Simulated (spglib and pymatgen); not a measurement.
Ga₃Bi₅Cl₁₂: trigonal, a = 12.0713 Å, b = 12.0713 Å, c = 30.9725 Å, α = 90.00°, β = 90.00°, γ = 120.00°.

Question: Give the spacings of the planes (201) and (0 -1 3) and the angle between them.

Answer: d(201) = 5.154 Å, d(0 -1 3) = 7.346 Å, angle between normals 103.2°; both lie in the zone [1 -6 -2].

Question: Give the spacings of the planes (3 -2 3) and (221) and the angle between them.

Answer: d(3 -2 3) = 3.690 Å, d(221) = 3.004 Å, angle between normals 70.2°; both lie in the zone [-8 3 10].

Question: Compute d for (2 3 -2) and (-2 2 3) and their interplanar angle.

Answer: d(2 3 -2) = 2.370 Å, d(-2 2 3) = 4.663 Å, angle between normals 88.2°; both lie in the zone [13 -2 10].

Coordinates from mp-569854 of the Materials Project (computed, not measured). Analysis: spglib and pymatgen, 0.01 Å.
